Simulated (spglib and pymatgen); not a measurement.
ErMgTl: a form to analyse

Space group P-62m (No. 189); a = 7.4499 Å, b = 7.4499 Å, c = 4.6045 Å, α = 90.00°, β = 90.00°, γ = 120.00°

```csv
atom,site,symmetry,x,y,z
Er,3f,m2m,0.0000,0.5684,0.0000
Mg,3g,m2m,0.7569,0.7569,0.5000
Tl,2d,-6..,0.3333,0.6667,0.5000
Tl,1a,-62m,0.0000,0.0000,0.0000
```

Q: Which reflections appear in the electron diffraction pattern down [112]?

A: one of each Friedel pair, out to 0.71 1/Å (kinematic intensities, thin crystal, no double diffraction; above 0.5 % of the strongest):

```json
[
 {"hkl": "1 -1 0", "g (1/Å)": "0.155", "d (Å)": "6.452", "I (%)": "2.1"},
 {"hkl": "2 -2 0", "g (1/Å)": "0.310", "d (Å)": "3.226", "I (%)": "22"},
 {"hkl": "1 1 -1", "g (1/Å)": "0.345", "d (Å)": "2.896", "I (%)": "43"},
 {"hkl": "2 0 -1", "g (1/Å)": "0.378", "d (Å)": "2.642", "I (%)": "100"},
 {"hkl": "0 2 -1", "g (1/Å)": "0.378", "d (Å)": "2.642", "I (%)": "100"},
 {"hkl": "3 -1 -1", "g (1/Å)": "0.464", "d (Å)": "2.155", "I (%)": "15"},
 {"hkl": "1 -3 1", "g (1/Å)": "0.464", "d (Å)": "2.155", "I (%)": "15"},
 {"hkl": "3 -3 0", "g (1/Å)": "0.465", "d (Å)": "2.151", "I (%)": "52"},
 {"hkl": "4 -2 -1", "g (1/Å)": "0.579", "d (Å)": "1.727", "I (%)": "0.6"},
 {"hkl": "2 -4 1", "g (1/Å)": "0.579", "d (Å)": "1.727", "I (%)": "0.6"},
 {"hkl": "4 -4 0", "g (1/Å)": "0.620", "d (Å)": "1.613", "I (%)": "4.2"},
 {"hkl": "2 2 -2", "g (1/Å)": "0.691", "d (Å)": "1.448", "I (%)": "30"},
 {"hkl": "3 1 -2", "g (1/Å)": "0.708", "d (Å)": "1.413", "I (%)": "10"},
 {"hkl": "1 3 -2", "g (1/Å)": "0.708", "d (Å)": "1.413", "I (%)": "10"},
 {"hkl": "5 -3 -1", "g (1/Å)": "0.710", "d (Å)": "1.409", "I (%)": "20"},
 {"hkl": "3 -5 1", "g (1/Å)": "0.710", "d (Å)": "1.409", "I (%)": "20"}
]
```

The structure is the DFT-relaxed one (GGA, GGA+U or r2SCAN) of Materials Project entry mp-1205770. By spglib and pymatgen, symprec 0.01 Å.
